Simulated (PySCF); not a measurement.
Gas-phase reaction: 2 (CH₃)₂Si ⇌ 2 CH₃SiH₂ + C₂H₂ (acetylene)

Energies from PySCF (xtb for GFN2), thermal terms from the rigid-rotor harmonic-oscillator model, ideal gas at 1 bar. † marks an energy on the PBE0/def2-TZVP geometry and frequencies; other levels use their own. CCSD(T) freezes the core. 6-31G* has spherical d functions here. Open shells (unrestricted): CH₃SiH₂ (multiplicity 2); the rest are closed-shell singlets. GFN2 has no spin-polarisation term. No R ln 2 is added for the mirror-image form of (CH₃)₂Si. (CH₃)₂Si, CH₃SiH₂: computed as isolated molecules; such fragments, hydroxides, amides, oligomers or adducts are transient or little studied in the gas. CCSD(T) isn't extrapolated to the basis-set limit; its ΔH°(298 K) is 204.0 kJ in def2-SVP and 218.0 kJ in def2-TZVPP. The harmonic model lacks anharmonicity and excited electronic states, which grow with temperature; levels with a mode under 35 cm⁻¹ are left out. Internal rotation in (CH₃)₂Si, CH₃SiH₂ is treated as a harmonic vibration of one conformer, which makes the entropy rough.

ΔH° and ΔS° at 298 K: CCSD(T)/def2-TZVPP† 218 kJ, 142 J/K; GFN2-xTB 206 kJ, 132 J/K; HF/6-31G* 141 kJ, 127 J/K; PBE/def2-TZVP† 218 kJ, 142 J/K; PBE0/def2-QZVP† 221 kJ, 142 J/K; LDA/def2-TZVP† 280 kJ, 142 J/K.

Q: With the heat capacities included, give log10 K (1 bar) at 500, 800, 1600, 2000, 2500 K from CCSD(T)/def2-TZVPP†, GFN2-xTB, HF/6-31G*, PBE/def2-TZVP†, PBE0/def2-QZVP†, LDA/def2-TZVP†.

A: 
```
T (K)  CCSD(T)/def2-TZVPP†  GFN2-xTB  HF/6-31G*  PBE/def2-TZVP†  PBE0/def2-QZVP†  LDA/def2-TZVP†
-----  -------------------  --------  ---------  --------------  ---------------  --------------
500                  -15.3     -14.5       -8.0           -15.4            -15.6           -21.9
800                   -6.8      -6.3       -2.5            -6.8             -7.0           -10.9
1600                   0.3       0.6        2.1             0.3              0.2            -1.7
2000                   1.7       1.9        3.0             1.7              1.7             0.1
2500                   2.8       3.0        3.7             2.8              2.8             1.5
```
